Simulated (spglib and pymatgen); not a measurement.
Na3SiBiCO7: monoclinic, a = 5.2428 Å, b = 7.1920 Å, c = 9.4745 Å, α = 90.00°, β = 90.70°, γ = 90.00°.

**Question.** Compute d for (313) and (2 3 -1) and their interplanar angle.

**Answer.** d(313) = 1.488 Å, d(2 3 -1) = 1.742 Å, angle between normals 50.8°; both lie in the zone [-10 9 7].

**Question.** Compute d for (-1 2 0) and (3 -2 0) and their interplanar angle.

**Answer.** d(-1 2 0) = 2.965 Å, d(3 -2 0) = 1.572 Å, angle between normals 150.4°; both lie in the zone [0 0 -1].

**Question.** Compute d for (3 -1 2) and (1 2 -1) and their interplanar angle.

**Answer.** d(3 -1 2) = 1.592 Å, d(1 2 -1) = 2.836 Å, angle between normals 77.5°; both lie in the zone [-3 5 7].

The structure is the DFT-relaxed one (GGA, GGA+U or r2SCAN) of Materials Project entry mp-768663. By spglib and pymatgen, symprec 0.01 Å.
